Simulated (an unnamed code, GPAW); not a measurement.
# butadiene-1,4-dithiol between two Ni chains: relaxation, then transmission at several levels, part 2 of 4

How well does butadiene-1,4-dithiol between two Ni chains conduct once its atoms have relaxed, and how much do cheaper levels lose?

GPAW 26.7.0 and the unnamed code; unnamed-code plane waves; relaxation of the junction with the lead ends held; PAW set soft_1 (the session's first sound run).

So far. Step 2 (Relaxing the atoms): The relaxation lowered the energy of the cell by 1.91 eV.

### Step 3. Plane-wave reference (PBE)

A plane-wave run comes first: its basis does not favour the atoms, so it serves as the reference for the orbital bases.

This step: unnamed-code plane waves; Landauer transmission by layers, zero bias; PAW set soft_1 (unnamed code).

The input, input.yaml:

```yaml
crystal:
  lattice:
    - [11.0199874651, 0.0, 0.0]
    - [0.0, 9.0, 0.0]
    - [0.0, 0.0, 40.7821228596]
  atoms:
    - { symbol: Ni, position: [0.5, 0.5, 0.0264821918], spin: 1.0 }
    - { symbol: Ni, position: [0.5, 0.5, 0.0794465754], spin: 1.0 }
    - { symbol: Ni, position: [0.5, 0.5, 0.1324109591], spin: 1.0 }
    - { symbol: Ni, position: [0.5, 0.5, 0.1853753427], spin: 1.0 }
    - { symbol: Ni, position: [0.5, 0.5, 0.2383397263], spin: 1.0 }
    - { symbol: Ni, position: [0.5, 0.5, 0.2913041099], spin: 1.0 }
    - { symbol: Ni, position: [0.4076561997, 0.417329934, 0.3356451886], spin: 1.0 }
    - { symbol: Ni, position: [0.4775589006, 0.499601042, 0.3831137237], spin: 1.0 }
    - { symbol: S, position: [0.3620671974, 0.5238114513, 0.4234553376] }
    - { symbol: H, position: [0.5886722706, 0.5056040697, 0.4694942235] }
    - { symbol: C, position: [0.3949637131, 0.50365096, 0.4644027038] }
    - { symbol: C, position: [0.5017629544, 0.4999323563, 0.4823974172] }
    - { symbol: H, position: [0.3102599538, 0.4967542529, 0.478425702] }
    - { symbol: H, position: [0.6948799871, 0.491431944, 0.5212286429] }
    - { symbol: C, position: [0.5033186797, 0.490221282, 0.5171355693] }
    - { symbol: C, position: [0.609965499, 0.4860205432, 0.5351880794] }
    - { symbol: H, position: [0.4163635082, 0.4845162159, 0.5300158457] }
    - { symbol: S, position: [0.6420449121, 0.4645798681, 0.5761594704] }
    - { symbol: Ni, position: [0.5261936616, 0.4924997472, 0.6162987621], spin: 1.0 }
    - { symbol: Ni, position: [0.5987596188, 0.5686899579, 0.664072447], spin: 1.0 }
    - { symbol: Ni, position: [0.5, 0.5, 0.7086958901], spin: 1.0 }
    - { symbol: Ni, position: [0.5, 0.5, 0.7616602737], spin: 1.0 }
    - { symbol: Ni, position: [0.5, 0.5, 0.8146246573], spin: 1.0 }
    - { symbol: Ni, position: [0.5, 0.5, 0.8675890409], spin: 1.0 }
    - { symbol: Ni, position: [0.5, 0.5, 0.9205534246], spin: 1.0 }
    - { symbol: Ni, position: [0.5, 0.5, 0.9735178082], spin: 1.0 }
magnetization:
  spin_polarized: true
kpoints:
  mp_grid: { grid: [1, 1, 2] }
hamiltonian:
  xc: pbe
  pseudopotentials: { kind: paw, paw: { folder: soft_1 } }
scf:
  occupations: { method: fermi_dirac, width: 0.1 }
output:
  transmission:
    leads: [[0, 1]]
    e_range: [-2, 2]
    de: 0.025
    kmesh: [1, 1]
    reduced_basis: true
  write_potential: true
  write_density: true
  volumetric_format: npy
```

Launch:

```sh
dft run input.yaml --threads 4 --pin off --max-ram 8192MiB --backend cpu --events-out ev --progress --plain --runs-dir out
```

Numbers of over 12 decimals in the logs are rounded to 6 here.

What it wrote:

```text
[...]
Crystal: 26 atoms, lattice volume = 4044.766 Å³
Basis set: ecut = 420 eV, 79011 PW (Γ)
Bands: 202, of which v1, the nominal top of the filled ones, is band 160 counted from 1 (159 counted from 0)
Symmetry: 1 space group operations
[...]
k-points: 2
[...]
Starting moments: Σ|m| = 16 μB on 16 of 26 sites
[...]
SCF iter   1: F=—  HF=-96251.537691 eV  |F-HF|=—  |Δ(HF+E_count)|=         —  Δρ=2.43e-2 (↑2.43e-2 ↓1.09e-2)  dr2=4.78e1  dr2_m=4.23e0  M=19.932 μB ∫|m|=20.356 μB  β_m=0.30  ethr=3.10e-3  ⟨swp⟩=7.0  Hψ=3816  notcnv=0  defer=67
[...]
SCF iter  26: F=-96264.306142 eV  HF=-96264.306142 eV  |F-HF|=8.33e-8  |Δ(HF+E_count)|=   8.44e-8  Δρ=1.36e-6 (↑3.99e-7 ↓1.36e-6)  dr2=9.87e-8  dr2_m=1.29e-8  M=17.121 μB ∫|m|=18.100 μB  ethr=1.29e-11  ⟨swp⟩=16.2  Hψ=4109  notcnv=0
SCF 1 converged in 26 iterations: F = -96264.306142 eV  dr2 = 9.87e-8
[...]
transmission: 102 of 612 steps passed
transmission: 153 of 612 steps passed
[...]
transmission: 612 of 612 steps passed
WARN: The output density's exchange-correlation potential varies sharply where the density is thin. Do not read a vacuum level from v_tot or v_xc, or from such a field of the output density. On a cell that repeats whose density bears no net charge and no dipole along the vacuum's axis use v_es (v_loc + v_h of the components); under efield.dipole_correction with no amplitude use v_es + v_field, which holds any externa [...]
SCF converged after 26 iterations
Magnetization: 17.1213 μB (168.5606 up, 151.4394 down)
Absolute magnetization: 18.1058 μB (∫|ρ↑−ρ↓|, with the PAW one-centre terms)
[...]
Per-site moments (μB) at R_I (Å): [(1.092302, 0.891000), (1.088235, 0.891000), (1.094554, 0.891000), (1.073727, 0.891000), (1.102613, 0.891000), (1.052464, 0.891000), (1.005921, 0.909296), (0.733566, 0.862709), (0.014450, 0.708849), (-0.000110941, 0.451264), (-0.000854758, 0.452287), (0.0024585, 0.451264), (0.000841436, 0.452287), (0.000831123, 0.452268), (0.00253667, 0.451267), (-0.000924462, 0.452268), (-0.000112984, 0.451267), (0.014744, 0.708986), (0.731005, 0.862580), (1.007801, 0.911098), (1.053837, 0.891000), (1.102717, 0.891000), (1.073891, 0.891000), (1.094594, 0.891000), (1.088236, 0.891000), (1.092253, 0.891000)]
Free energy (F): -96264.306142 eV
[...]
Internal energy: -96262.814503 eV  (E = F + TS)
E sigma→0 (E₀):  -96263.560322 eV
Entropy (-TS):   -1.491639 eV (-57.371 meV/atom)
Fermi energy:    -3.576255 eV
[...]
--- Band table (eV) ---
  k-point 0 ↑: bands = [... 156 lower, -4.5074, -4.4449, -4.4118, -4.3829, -4.3707, -4.3688, -4.3535, -4.3130, ... 38 higher]
  k-point 1 ↑: bands = [... 156 lower, -4.4859, -4.4708, -4.4146, -4.3815, -4.3691, -4.3621, -4.3524, -4.3163, ... 38 higher]
  k-point 0 ↓: bands = [... 156 lower, -3.4395, -3.4343, -3.3939, -3.3808, -3.3251, -3.3019, -3.2306, -3.2030, ... 38 higher]
  k-point 1 ↓: bands = [... 156 lower, -3.4875, -3.4321, -3.4139, -3.3798, -3.3133, -3.2795, -3.2196, -3.1991, ... 38 higher]
--- Transmission ---
  basis      : 871 plane waves across, 51 finite elements along
  points     : 1, standing for a mesh of 1 x 1
  filling    : by the input's occupations and mesh, since the crystals that have channels conduct as metals do. If one of these is a semiconductor, that mesh has misplaced its level
  energies   : 161 from -2.000000 to 2.000000 eV about the Fermi level, 0.025000 eV apart; the leads are filled to 0.000000 eV, and channels, transmission and decay are at 0.000000 eV
  crystal 0  : Ni1, at the sites [0, 1], period 2.1600 Å, over 25.92 Å; its Hamiltonian steps by up to 10.8 meV
    offset         : up to 0.0000 Å between an atom of the period and one for which it stands
    filled         : 25.6 meV over the level at which it is neutral
    channels       : 1.000000e0 up, 6.000000e0 down
    conductance    : 2.4334e14 S/m² at 300 K; may be off by some 0.0 % by where its bands' edges are placed, 6.3 % from the distance to neutral
  junction   : crystal 0 to crystal 0, 0.69 to 39.31 Å
    transmission   : 9.995038e-1 up, 6.897700e-1 down
    error estimate : 6.868409e-5 up, 7.408922e-4 down from the reduction of the transverse basis, at the most 6.440899e-3 at -0.800000 eV
    conductance    : 5.8930e13 S/m² at 300 K (5.9269e13 on every other energy)
    error estimate : 0.6 % from the energy spacing and 0.0 % from band edges of the leads and from resonances (wavevectors taken as independent; lower de), 0.1 % from the reduction of the transverse basis, 13.2 % from the steps of its leads' Hamiltonians or their offsets (lay more layers), 6.3 % from the distance to neutral
    resistance     : 6.2609e-3 Ω µm² beyond half of each lead's own
```

Run time: 12 min. Hardware: 4 threads of Arm Neoverse V1, shared host; peak memory 6.6 GiB; 30 min of CPU time.

Reading the cycles: dr2 is the Hartree energy of the density residual (eV), the measure of convergence; HF is the Harris–Foulkes estimate of the energy, which meets the free energy F at convergence.

Numbers from this step:

```
free energy                                      : -96264.3061 eV
lead level                                       : 0 eV from the Fermi level
transmission at the Fermi level, spin up         : 0.9995
transmission at the Fermi level, spin down       : 0.6898
lead channels, spin up                           : 1
lead channels, spin down                         : 6
step of the potential along the lead             : 10.8 meV
offset of the lead                               : 0 Å
filling of the lead less its bulk value, in size : 25.6 meV
conductance                                      : 0.7543 G₀
```

Each spin. The transmission, zone mean by energy, zero at the Fermi level:

```csv
energy (eV),"T, spin up","T, spin down"
-2.000,0.339,0.00425
-1.800,0.353,0.00904
-1.600,0.216,0.00225
-1.525,0.996,0.00278
-1.400,0.117,0.00857
-1.200,0.154,0.970
-1.025,0.480,1.00
-1.000,0.874,0.999
-0.975,0.997,0.983
-0.800,0.651,0.180
-0.600,0.0142,0.344
-0.400,0.0373,0.870
-0.350,0.0460,1.01
-0.200,0.111,0.684
0.000,1.000,0.690
0.200,0.0797,0.391
0.400,0.0200,0.811
0.600,0.00892,0.0895
0.800,0.00533,0.0232
1.000,0.00389,0.00918
1.200,0.00339,0.00580
1.400,0.00348,0.00499
1.600,0.00421,0.00547
1.800,0.00551,0.00755
1.975,0.435,0.0116
2.000,0.135,0.0120
```

Each spin. Table of open channels, zone mean by energy, zero at the Fermi level:

```csv
energy (eV),"channels, spin up","channels, spin down"
-2.000,3,1
-1.900,3,3
-1.800,4,3
-1.700,4,3
-1.600,4,3
-1.500,6,3
-1.400,6,3
-1.300,6,3
-1.200,6,4
-1.100,6,4
-1.000,4,4
-0.900,4,4
-0.800,4,4
-0.700,3,4
-0.600,1,6
-0.500,1,6
-0.400,1,6
-0.300,1,6
-0.200,1,6
-0.100,1,6
0.000,1,6
0.100,1,4
0.200,1,4
0.300,1,4
0.400,1,4
0.500,1,3
0.600,1,3
0.700,1,1
0.800,1,1
0.900,1,1
1.000,1,1
1.100,1,1
1.200,1,1
1.300,1,1
1.400,1,1
1.500,1,1
1.600,1,1
1.700,1,1
1.800,1,1
1.900,1,1
2.000,1,1
```

At 0.0000 eV from the Fermi level; k in fractions of b1, b2; points that symmetry leaves. k resolved, by row:

```csv
spin,k1,k2,weight,t_junction_0,channels_crystal_0
up,0,0,1,0.9995,1
dn,0,0,1,0.6898,6
```

Crystal 0, spin up, k parallel (0, 0); distinct values, listed up to 1.5 1/Å. Table of Im kz of the slowest decaying states by energy, zero at the Fermi level:

```csv
energy (eV),decay 1 (Å⁻¹),decay 2 (Å⁻¹),decay 3 (Å⁻¹),decay 4 (Å⁻¹)
-2.000,0.256,0.722,0.723,1.26
-1.800,0.545,0.546,1.24,1.27
-1.600,0.173,0.176,1.22,1.25
-1.400,1.20,1.23,1.26,1.36
-1.200,1.18,1.21,1.24,1.34
-1.000,0.125,0.129,1.17,1.19
-0.800,0.533,0.533,1.15,1.18
-0.600,0.0941,0.0968,0.194,0.713
-0.400,0.216,0.217,0.325,0.838
-0.200,0.279,0.280,0.414,0.935
0.000,0.320,0.321,0.485,1.01
0.200,0.349,0.350,0.545,1.06
0.400,0.367,0.368,0.596,1.04
0.600,0.377,0.378,0.642,1.02
0.800,0.380,0.382,0.682,0.998
1.000,0.376,0.378,0.719,0.971
1.200,0.365,0.368,0.752,0.943
1.400,0.347,0.352,0.783,0.914
1.600,0.322,0.328,0.811,0.884
1.800,0.287,0.295,0.837,0.853
2.000,0.241,0.252,0.820,0.861
```

Crystal 0, spin up, k parallel (0, 0). Table of Re kz of states that move upwards by energy, zero at the Fermi level:

```csv
energy (eV),channel 1 (Å⁻¹),channel 2 (Å⁻¹),channel 3 (Å⁻¹),channel 4 (Å⁻¹),channel 5 (Å⁻¹),channel 6 (Å⁻¹)
-2.000,-0.710,-0.709,0.799,-,-,-
-1.800,-0.628,-0.627,0.149,0.850,-,-
-1.600,-0.548,-0.547,0.331,0.906,-,-
-1.400,-0.468,-0.467,0.442,0.553,0.554,0.969
-1.200,-0.386,-0.385,0.526,0.885,0.886,1.04
-1.000,-0.297,-0.296,0.596,1.14,-,-
-0.800,-0.189,-0.188,0.656,1.28,-,-
-0.600,0.707,-,-,-,-,-
-0.400,0.752,-,-,-,-,-
-0.200,0.793,-,-,-,-,-
0.000,0.829,-,-,-,-,-
0.200,0.863,-,-,-,-,-
0.400,0.895,-,-,-,-,-
0.600,0.925,-,-,-,-,-
0.800,0.953,-,-,-,-,-
1.000,0.980,-,-,-,-,-
1.200,1.01,-,-,-,-,-
1.400,1.03,-,-,-,-,-
1.600,1.06,-,-,-,-,-
1.800,1.08,-,-,-,-,-
2.000,1.11,-,-,-,-,-
```

Crystal 0, spin dn, k parallel (0, 0); distinct values, listed up to 1.5 1/Å. The Im kz of the slowest decaying states by energy, zero at the Fermi level:

```csv
energy (eV),decay 1 (Å⁻¹),decay 2 (Å⁻¹),decay 3 (Å⁻¹),decay 4 (Å⁻¹)
-2.000,0.168,0.170,0.566,1.08
-1.800,0.488,1.02,1.03,1.22
-1.600,0.390,0.955,0.956,1.20
-1.400,0.252,0.874,0.875,1.18
-1.200,0.774,0.775,1.16,1.19
-1.000,0.645,0.645,1.14,1.17
-0.800,0.452,0.453,1.12,1.15
-0.600,1.10,1.13,1.17,1.28
-0.400,1.08,1.11,1.15,1.26
-0.200,1.06,1.09,1.12,1.23
0.000,1.04,1.07,1.10,1.21
0.200,0.478,0.478,1.01,1.05
0.400,0.660,0.661,0.994,1.03
0.600,0.208,0.786,0.786,0.974
0.800,0.134,0.134,0.329,0.883
1.000,0.198,0.198,0.414,0.934
1.200,0.231,0.232,0.480,0.916
1.400,0.247,0.249,0.536,0.898
1.600,0.249,0.252,0.585,0.881
1.800,0.238,0.243,0.627,0.851
2.000,0.213,0.220,0.665,0.819
```

Crystal 0, spin dn, k parallel (0, 0). Table of Re kz of states that move upwards by energy, zero at the Fermi level:

```csv
energy (eV),channel 1 (Å⁻¹),channel 2 (Å⁻¹),channel 3 (Å⁻¹),channel 4 (Å⁻¹),channel 5 (Å⁻¹),channel 6 (Å⁻¹)
-2.0000,0.629,-,-,-,-,-
-1.7500,-1.15,-1.15,0.673,-,-,-
-1.5000,-0.985,-0.985,0.716,-,-,-
-1.2500,-0.860,-0.859,0.0697,0.759,-,-
-1.0000,-0.752,-0.751,0.350,0.804,-,-
-0.7500,-0.653,-0.653,0.493,0.852,-,-
-0.5000,-0.560,-0.559,0.437,0.437,0.604,0.906
-0.2500,-0.468,-0.468,0.696,0.814,0.815,0.973
0.0000,-0.377,-0.376,0.771,1.06,1.33,1.33
0.2500,-0.280,-0.279,0.831,1.18,-,-
0.5000,-0.166,-0.165,0.880,-,-,-
0.7500,0.923,-,-,-,-,-
1.0000,0.960,-,-,-,-,-
1.2500,0.995,-,-,-,-,-
1.5000,1.03,-,-,-,-,-
1.7500,1.06,-,-,-,-,-
2.0000,1.09,-,-,-,-,-
```

The electrostatic potential energy of an electron (with the applied field's), less the Fermi level, planar mean oscillates, so the rows of the table below give means over windows of 2.12 Å about each position, cut where the curve ends. Its first 14 maxima inside the range that stand out by 2 % of the span (Å: eV): 1.1: 4.21, 2.1: 4.69, 3.3: 4.20, 4.4: 4.67, 5.4: 4.19, 6.5: 4.66, 7.5: 4.15, 8.6: 4.62, 10.8: 4.56, 12.7: 4.17, 13.7: 3.95, 14.6: 4.26, 15.6: 3.96, 16.4: 4.11. Its first 14 minima: 0.7: 4.16, 1.4: 4.16, 3.0: 4.16, 3.5: 4.15, 5.1: 4.15, 5.7: 4.15, 7.2: 4.12, 7.9: 4.11, 10.1: 4.07, 12.3: 3.90, 13.3: 3.88, 14.0: 3.90, 15.3: 3.90, 16.0: 3.90.

Electrostatic potential energy of an electron (with the applied field's), less the Fermi level, planar mean against z; means over each step:

```csv
z (Å),"electrostatic potential energy of an electron (with the applied field's), less the Fermi level, planar mean (eV)"
1.06,4.35
3.18,4.34
5.30,4.33
7.42,4.30
9.54,4.26
11.66,4.13
13.78,4.02
15.90,3.96
18.02,3.82
20.14,3.59
22.26,3.71
24.38,3.88
26.50,4.02
28.62,4.04
30.74,4.25
32.86,4.29
34.98,4.33
37.10,4.34
39.22,4.35
```

The valence density, planar mean (density) oscillates, so the rows of the table below give means over windows of 2.12 Å about each position, cut where the curve ends. Its first 14 maxima inside the range that stand out by 2 % of the span (Å: e/Å³): 1.1: 0.247, 3.3: 0.252, 5.4: 0.252, 7.5: 0.246, 9.8: 0.248, 11.9: 0.253, 13.7: 0.250, 15.6: 0.250, 17.0: 0.0403, 19.3: 0.0715, 21.5: 0.0712, 23.6: 0.0403, 25.1: 0.245, 27.0: 0.252. Its first 14 minima: 2.1: 0.0138, 4.4: 0.0139, 6.5: 0.0138, 8.6: 0.0137, 10.8: 0.0140, 12.7: 0.0198, 14.7: 0.0169, 16.4: 0.0295, 18.3: 0.0260, 20.4: 0.0284, 22.5: 0.0259, 24.4: 0.0299, 26.1: 0.0165, 28.0: 0.0195.

The valence density, planar mean by z; means over each step:

```csv
z (Å),density (e/Å³),rho spin (e/Å³)
1.06,0.0854,0.00541
3.18,0.0853,0.00540
5.30,0.0854,0.00543
7.42,0.0853,0.00531
9.54,0.0854,0.00551
11.66,0.0862,0.00498
13.78,0.0878,0.00483
15.90,0.0926,0.00355
18.02,0.0364,2.4e-4
20.14,0.0467,9.3e-5
22.26,0.0429,1.4e-4
24.38,0.0889,0.00320
26.50,0.0932,0.00495
28.62,0.0899,0.00542
30.74,0.0854,0.00542
32.86,0.0851,0.00531
34.98,0.0852,0.00542
37.10,0.0850,0.00532
39.22,0.0850,0.00542
```

The largest of the program's own error estimates on the conductance is 13 %. T at the Fermi level is 0.845 of 3.5 open channels a spin.

[end of part 2 of 4]

[Logs are printed without paths, hosts, clocks, repeated set-up lines and the standing remarks that a program may print on its own settings, such as how far it seeks lower states.]

[Hosts, paths, dates, database ids (printed as entryN), source tags and the programs' standing remarks are cut or masked in the printed files.]
